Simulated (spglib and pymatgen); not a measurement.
# AgAs$_{3}$H$_{2}$O$_{9}$ in P-1

Space group P-1 (No. 2); a = 7.3379 Å, b = 7.8012 Å, c = 8.0532 Å, α = 111.11°, β = 106.55°, γ = 105.99°

```csv
atom,site,symmetry,x,y,z
Ag,2i,1,0.2967,0.8291,0.0419
H,2i,1,0.1314,0.3650,0.9222
H,2i,1,0.3636,0.1876,0.6094
As,2i,1,0.3716,0.3523,0.1657
As,2i,1,0.1846,0.8340,0.4569
As,2i,1,0.1561,0.4367,0.4762
O,2i,1,0.2812,0.4679,0.0323
O,2i,1,0.3984,0.1464,0.0393
O,2i,1,0.0936,0.7907,0.2226
O,2i,1,0.1900,0.2857,0.2606
O,2i,1,0.0866,0.5634,0.6803
O,2i,1,0.3924,0.4381,0.6457
O,2i,1,0.3897,0.0733,0.6229
O,2i,1,0.0050,0.1802,0.4486
O,2i,1,0.6812,0.3107,0.4946
```

Task: Expand the sites to the full conventional cell.

Result: 30 atoms, in fractional coordinates:

```tsv
atom	x	y	z
Ag	0.2967	0.8291	0.0419
Ag	0.7033	0.1709	0.9581
H	0.1314	0.3650	0.9222
H	0.8686	0.6350	0.0778
H	0.3636	0.1876	0.6094
H	0.6364	0.8124	0.3906
As	0.3716	0.3523	0.1657
As	0.6284	0.6477	0.8343
As	0.1846	0.8340	0.4569
As	0.8154	0.1660	0.5431
As	0.1561	0.4367	0.4762
As	0.8439	0.5633	0.5238
O	0.2812	0.4679	0.0323
O	0.7188	0.5321	0.9677
O	0.3984	0.1464	0.0393
O	0.6016	0.8536	0.9607
O	0.0936	0.7907	0.2226
O	0.9064	0.2093	0.7774
O	0.1900	0.2857	0.2606
O	0.8100	0.7143	0.7394
O	0.0866	0.5634	0.6803
O	0.9134	0.4366	0.3197
O	0.3924	0.4381	0.6457
O	0.6076	0.5619	0.3543
O	0.3897	0.0733	0.6229
O	0.6103	0.9267	0.3771
O	0.0050	0.1802	0.4486
O	0.9950	0.8198	0.5514
O	0.3188	0.6893	0.5054
O	0.6812	0.3107	0.4946
```

Structure: Materials Project mp-985701, relaxed with DFT. Analysis: spglib and pymatgen, 0.01 Å.
